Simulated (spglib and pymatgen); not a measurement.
An unreduced description of a crystal follows.

```cif
data_Fe4Se8
_chemical_formula_sum 'Fe4 Se8'
_space_group_name_H-M_alt 'P 1'
_space_group_IT_number 1
_cell_length_a 5.76633
_cell_length_b 8.15482
_cell_length_c 8.15482
_cell_angle_alpha 120.000
_cell_angle_beta 135.000
_cell_angle_gamma 90.000
loop_
_space_group_symop_operation_xyz
  'x, y, z'
loop_
_atom_site_label
_atom_site_type_symbol
_atom_site_fract_x
_atom_site_fract_y
_atom_site_fract_z
_atom_site_occupancy
Fe1 Fe 0.83945 0.49187 0.43220 1
Fe2 Fe 0.83945 0.99187 0.43220 1
Fe3 Fe 0.83945 0.99187 0.93220 1
Fe4 Fe 0.83945 0.49187 0.93220 1
Se1 Se 0.46218 0.61460 0.43220 1
Se2 Se 0.46218 0.86914 0.93220 1
Se3 Se 0.46218 0.11460 0.67766 1
Se4 Se 0.21672 0.11460 0.93220 1
Se5 Se 0.21672 0.86914 0.18674 1
Se6 Se 0.70764 0.61460 0.17766 1
Se7 Se 0.21672 0.36914 0.43220 1
Se8 Se 0.97126 0.36914 0.68674 1
```

Question: Find the space group, the conventional cell and the occupied Wyckoff positions.

Answer: Cubic, point group m-3, Pearson symbol cP12; the primitive cell holds 12 atoms. Sites, in one of the equivalent choices of origin:

Space group Pa-3 (No. 205); a = b = c = 5.7663 Å, α = β = γ = 90.00°

```
atom  site  symmetry       x       y       z
----  ----  --------  ------  ------  ------
Fe      4a      .-3.  0.0000  0.0000  0.0000
Se      8c       .3.  0.3773  0.3773  0.3773
```

Structure: Materials Project mp-1103177, relaxed with DFT. Analysis: spglib and pymatgen, 0.01 Å.
